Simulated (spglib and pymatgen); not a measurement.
Space group P6₃mc (No. 186); a = b = 5.950 Å, c = 14.723 Å, α = β = 90.00°, γ = 120.00°

| atom | site | symmetry | x | y | z |
|---|---|---|---|---|---|
| Ba | 2b | 3m. | 0.6667 | 0.3333 | 0.0937 |
| Ba | 2b | 3m. | 0.6667 | 0.3333 | 0.4000 |
| Ba | 2a | 3m. | 0.0000 | 0.0000 | 0.2507 |
| Sm | 2a | 3m. | 0.0000 | 0.0000 | 0.4992 |
| Ru | 2b | 3m. | 0.3333 | 0.6667 | 0.1650 |
| Ir | 2b | 3m. | 0.3333 | 0.6667 | 0.3345 |
| O | 6c | .m. | 0.1790 | 0.3580 | 0.0919 |
| O | 6c | .m. | 0.1777 | 0.3554 | 0.4126 |
| O | 6c | .m. | 0.0198 | 0.5099 | 0.2477 |

Which lines does a powder of this crystal give with Co Kα radiation (λ = 1.79026 Å)?

Simulated powder pattern, Co Kα, λ = 1.79026 Å (kinematic, ideal powder, no thermal factors, no anomalous dispersion; the 30 strongest lines at most, above 1 %, up to 2θ = 90°):

| 2θ (°) | d (Å) | I/Imax (%) | hkl |
|---|---|---|---|
| 13.97 | 7.362 | 3.4 | (0002) |
| 21.21 | 4.864 | 16 | (1 0 -1 1) |
| 24.48 | 4.222 | 4.3 | (1 0 -1 2) |
| 29.18 | 3.554 | 19 | (1 0 -1 3) |
| 34.78 | 2.995 | 63 | (1 0 -1 4) |
| 35.02 | 2.975 | 100 | (1 1 -2 0) |
| 37.87 | 2.758 | 2.1 | (1 1 -2 2) |
| 40.99 | 2.557 | 12 | (1 0 -1 5) |
| 45.52 | 2.314 | 2.2 | (1 1 -2 4) |
| 46.21 | 2.281 | 14 | (2 0 -2 3) |
| 50.19 | 2.111 | 34 | (2 0 -2 4) |
| 54.73 | 1.947 | 14 | (1 0 -1 7) |
| 54.99 | 1.939 | 7.0 | (2 0 -2 5) |
| 55.24 | 1.931 | 1.9 | (2 1 -3 1) |
| 59.27 | 1.810 | 5.9 | (2 1 -3 3) |
| 62.19 | 1.733 | 6.2 | (1 0 -1 8) |
| 62.66 | 1.721 | 23 | (2 1 -3 4) |
| 62.82 | 1.718 | 19 | (3 0 -3 0) |
| 66.65 | 1.629 | 11 | (2 0 -2 7) |
| 66.88 | 1.624 | 6.7 | (2 1 -3 5) |
| 69.77 | 1.565 | 1.9 | (1 1 -2 8) |
| 73.41 | 1.498 | 5.5 | (2 0 -2 8) |
| 73.99 | 1.488 | 17 | (2 2 -4 0) |
| 77.57 | 1.429 | 12 | (2 1 -3 7) |
| 80.80 | 1.381 | 2.1 | (2 0 -2 9) |
| 81.44 | 1.372 | 2.6 | (3 1 -4 3) |
| 84.01 | 1.338 | 5.6 | (2 1 -3 8) |
| 84.43 | 1.332 | 11 | (3 1 -4 4) |
| 87.41 | 1.296 | 2.9 | (1 0 -1 11) |
| 88.25 | 1.286 | 3.1 | (3 1 -4 5) |

The structure is the DFT-relaxed one (GGA, GGA+U or r2SCAN) of Materials Project entry mp-1228168. Analysis: spglib and pymatgen, 0.01 Å.
